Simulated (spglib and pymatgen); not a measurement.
Space group Pnma (No. 62); a = 11.247 Å, b = 4.310 Å, c = 14.032 Å, α = β = γ = 90.00°

```csv
atom,site,symmetry,x,y,z
Ba,4c,.m.,0.2717,0.2500,0.0041
La,4c,.m.,0.0097,0.2500,0.7598
Cu,4c,.m.,0.2414,0.2500,0.2835
Se,4c,.m.,0.0579,0.2500,0.3822
Se,4c,.m.,0.2445,0.7500,0.1817
Se,4c,.m.,0.4120,0.2500,0.3945
```

Question: Compute the powder pattern for neutron radiation (λ = 1.5401 Å).

Answer: Simulated powder pattern, neutron, λ = 1.5401 Å (kinematic, ideal powder, no thermal factors, coherent scattering alone; the 30 strongest lines at most, above 1 %, up to 2θ = 90°):

```csv
2θ (°),I/Imax (%),hkl
12.60,49,(002)
26.93,45,(302)
28.12,42,(013)
29.24,100,(113)
31.79,29,(400)
32.25,25,(311)
32.39,76,(213)
34.32,25,(402)
41.09,23,(404)
41.58,51,(215)
41.78,27,(206)
41.87,62,(020)
45.48,56,(315)
49.64,41,(513)
50.49,29,(322)
53.51,23,(420)
53.66,20,(611)
55.21,21,(422)
56.17,20,(317)
60.12,25,(424)
60.64,29,(226)
68.79,23,(133)
70.51,21,(233)
71.24,18,(228)
72.33,37,(617)
76.27,20,(235)
78.03,18,(0 1 11)
79.02,25,(335)
82.14,20,(533)
87.23,33,(824)+(3 0 12)
```

The structure is the DFT-relaxed one (GGA, GGA+U or r2SCAN) of Materials Project entry mp-541430. Worked out with spglib and pymatgen to 0.01 Å.
